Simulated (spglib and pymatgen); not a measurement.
Nd3(SiNi3)2 structure problem

Input:

```yaml
crystal:
  lattice:
    - [-4.46225, 4.46225, 4.46225]
    - [4.46225, -4.46225, 4.46225]
    - [4.46225, 4.46225, -4.46225]
  atoms:
    - { symbol: Nd, position: [0.71552, 0.71552, 0.00000] }
    - { symbol: Nd, position: [0.28448, 0.28448, 0.00000] }
    - { symbol: Nd, position: [0.00000, 0.71552, 0.71552] }
    - { symbol: Nd, position: [0.00000, 0.28448, 0.28448] }
    - { symbol: Nd, position: [0.71552, 0.00000, 0.71552] }
    - { symbol: Nd, position: [0.28448, 0.00000, 0.28448] }
    - { symbol: Si, position: [0.00000, 0.00000, 0.50000] }
    - { symbol: Si, position: [0.00000, 0.50000, 0.00000] }
    - { symbol: Si, position: [0.50000, 0.50000, 0.50000] }
    - { symbol: Si, position: [0.50000, 0.00000, 0.00000] }
    - { symbol: Ni, position: [0.33070, 0.33070, 0.66140] }
    - { symbol: Ni, position: [0.66930, 0.66930, 0.33860] }
    - { symbol: Ni, position: [0.33070, 0.66930, 0.00000] }
    - { symbol: Ni, position: [0.66930, 0.33070, 0.00000] }
    - { symbol: Ni, position: [0.66140, 0.33070, 0.33070] }
    - { symbol: Ni, position: [0.33860, 0.66930, 0.66930] }
    - { symbol: Ni, position: [0.00000, 0.33070, 0.66930] }
    - { symbol: Ni, position: [0.00000, 0.66930, 0.33070] }
    - { symbol: Ni, position: [0.33070, 0.66140, 0.33070] }
    - { symbol: Ni, position: [0.66930, 0.33860, 0.66930] }
    - { symbol: Ni, position: [0.66930, 0.00000, 0.33070] }
    - { symbol: Ni, position: [0.33070, 0.00000, 0.66930] }
```

**Question.** What is the symmetry of this crystal? Give space group, standard cell and sites.

**Answer.** Cubic, point group m-3m, Pearson symbol cI44; the primitive cell holds 22 atoms. Sites, in one of the equivalent choices of origin:

Space group Im-3m (No. 229); a = b = c = 8.9245 Å, α = β = γ = 90.00°

```tsv
atom	site	symmetry	x	y	z
Nd	12e	4m.m	0.0000	0.0000	0.2845
Si	8c	.-3m	0.2500	0.2500	0.2500
Ni	24h	m.m2	0.0000	0.3307	0.3307
```

Structure: Materials Project mp-1190765, relaxed with DFT. By spglib and pymatgen, symprec 0.01 Å.
